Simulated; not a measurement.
Breaking a bond: SMILES CC#N. The C1–H6 bond (C1 also carries C, H, H; H6 carries nothing else) is pulled apart rigidly from the PBE0/def2-TZVP optimised geometry.

Method: FIC MRCISD+Q on CASSCF(2,2)/cc-pVTZ, frozen core.

**Question.** Relative to R = 1.09 Å, what are the energies at R = 1.00, 1.16, 1.26, 1.80 Å?

**Answer.** 5.8 mEh at 1.00 Å, 2.7 mEh at 1.16 Å, 13.2 mEh at 1.26 Å, 100.2 mEh at 1.80 Å.
